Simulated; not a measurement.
Reaction (SMILES): C(F)(F)F + 3 [H][H] (H2) → C (CH4) + 3 F (HF)

Quantity: energy of full hydrogenation (electronic), in kcal/mol. Conventions: 6-311+G** with 5d; no dispersion term unless named; non-relativistic; LANL2DZ all-electron up to Ne; 6-31G* and kin with 6d, 5d where marked; spin-orbit terms left out; frozen cores in correlated levels. Basis-set limits of correlation are two-point, X^-3; Hartree-Fock from the larger set. Ab initio and DFT rows: single points at B3LYP-D3(BJ) geometries.

Coupled cluster is a level with limits of its own, used here on species with T1 under 0.025 (0.045 for open shells) and stable references: CCSD(T)/CBS(cc-pVTZ,cc-pVQZ).

Value to compare with, CCSD(T)/CBS(cc-pVTZ,cc-pVQZ): -56.8 kcal/mol.

```
level             program  energy of full hydrogenation (electronic) (kcal/mol)  difference
----------------  -------  ----------------------------------------------------  ----------
B3LYP/STO-3G      unnamed                                                  36.9        93.7
B3LYP/3-21G       unnamed                                                   6.5        63.3
B3LYP/LANL2DZ     unnamed                                                 -59.4        -2.6
B3LYP/6-31G       unnamed                                                 -33.3        23.5
B3LYP/6-31G*      unnamed                                                 -16.4        40.4
B3LYP/6-31+G*     unnamed                                                 -42.8        14.0
B3LYP/6-31G**     unnamed                                                 -27.2        29.6
B3LYP/def2-SVP    unnamed                                                 -31.5        25.3
B3LYP/cc-pVDZ     unnamed                                                 -33.4        23.4
B3LYP/6-311+G**   unnamed                                                 -58.4        -1.6
B3LYP/def2-TZVPD  unnamed                                                 -52.6         4.2
```

Among the 10 habitual levels, B3LYP/STO-3G lies farthest from CCSD(T)/CBS(cc-pVTZ,cc-pVQZ) (93.7 kcal/mol) and B3LYP/6-311+G** nearest (-1.6); 8 of 10 lie above it, and their mean absolute difference is 31.7 kcal/mol, the median 24.4. One case shows no general order.

The sets are all those run for this method; runs whose electronic state is in doubt are left out.
